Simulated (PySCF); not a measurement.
Gas-phase reaction: 3 InH2Cl = InCl + 2 InH3 + 2 Cl

Energies from PySCF, thermal terms from the rigid-rotor harmonic-oscillator model, ideal gas at 1 bar. † marks an energy on the PBE0/def2-TZVP geometry and frequencies. CCSD(T) freezes the core. Open shells (unrestricted): Cl (multiplicity 2); the rest are closed-shell singlets. Spin-orbit splitting is ignored; it lowers the true energy and changes the entropy of Cl. In: scalar-relativistic def2 core potential, no spin-orbit coupling. InH2Cl, InH3: computed as isolated molecules; such fragments, hydroxides, amides, oligomers or adducts are transient or little studied in the gas. CCSD(T) isn't extrapolated to the basis-set limit.

CCSD(T)/def2-SVP† gives ΔH°(298 K) = 537 kJ.

Task: What do ωB97M-V/def2-TZVP†, BLYP/def2-TZVP†, CCSD(T)/def2-TZVPP† give?

Result: ωB97M-V/def2-TZVP†: 604 kJ; BLYP/def2-TZVP†: 531 kJ; CCSD(T)/def2-TZVPP†: 573 kJ. For scale, ΔH°(298 K) is 537 kJ at this level, 604 kJ at ωB97M-V/def2-TZVP†, and runs from 451 to 694 kJ over the 18 levels computed.
